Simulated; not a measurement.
Vertical ionisation energy (eV) of eight compounds of closed-shell metals: PBE beside CAM-B3LYP, computed with an electronic-structure code for isolated molecules in the bases named; differences from unrounded values. The eight are the first of their class met in an unordered collection, after screening for sound electronic states; none was chosen by its value. Functionals give these values as differences of separate SCF runs (ΔSCF), EOM-CCSD as a root; each molecule has one DFT geometry for both levels.

```csv
molecule,basis,CAM-B3LYP
"Ga(Br)(OH)(NH2) (BrGaH₃NO), SMILES [OH][Ga]([Br])[NH2]",def2-SVPD,10.22
"GaH3S3, SMILES [Ga]([SH])([SH])[SH]",def2-SVPD,9.83
"Al(Br)(Me)2 (C2H6AlBr), SMILES [Br][Al]([CH3])[CH3]",def2-SVPD,9.99
"Al(OH)3(NH3) (AlH6NO3), SMILES N.[OH][Al]([OH])[OH] (of its parts, which are bonded in the computed structure), neutral, multiplicity 1",def2-SVPD,10.40
"Be(OSiH3)2 (BeH₆O₂Si₂), SMILES [O]([Be][O][SiH3])[SiH3]",def2-SVPD,10.86
"CH6AlAsO, SMILES [AsH2][Al]([CH3])[OH]",def2-SVPD,9.08
"Ga(H)2(F)(MeCN) (C₂H₅FGaN), SMILES N#CC.[GaH2][F] (of its parts, which are bonded in the computed structure), neutral, multiplicity 1",def2-SVPD,10.11
"Cl₂GaH₂N, SMILES [Cl][Ga]([Cl])[NH2]",def2-SVPD,10.55
```

Estimate the PBE values and say how PBE differs from CAM-B3LYP over the set. (An estimate is asked for; the answer gives what the named calculation found.)


```csv
molecule,PBE,difference
"Ga(Br)(OH)(NH2) (BrGaH₃NO), SMILES [OH][Ga]([Br])[NH2]",9.61,-0.61
"GaH3S3, SMILES [Ga]([SH])([SH])[SH]",9.14,-0.69
"Al(Br)(Me)2 (C2H6AlBr), SMILES [Br][Al]([CH3])[CH3]",9.33,-0.66
"Al(OH)3(NH3) (AlH6NO3), SMILES N.[OH][Al]([OH])[OH] (of its parts, which are bonded in the computed structure), neutral, multiplicity 1",9.33,-1.07
"Be(OSiH3)2 (BeH₆O₂Si₂), SMILES [O]([Be][O][SiH3])[SiH3]",9.72,-1.14
"CH6AlAsO, SMILES [AsH2][Al]([CH3])[OH]",8.76,-0.33
"Ga(H)2(F)(MeCN) (C₂H₅FGaN), SMILES N#CC.[GaH2][F] (of its parts, which are bonded in the computed structure), neutral, multiplicity 1",9.52,-0.60
"Cl₂GaH₂N, SMILES [Cl][Ga]([Cl])[NH2]",10.07,-0.49
```
PBE lies below CAM-B3LYP in 8 and above it in 0 of the eight; the mean signed difference is -0.70 and the largest -1.14 eV.
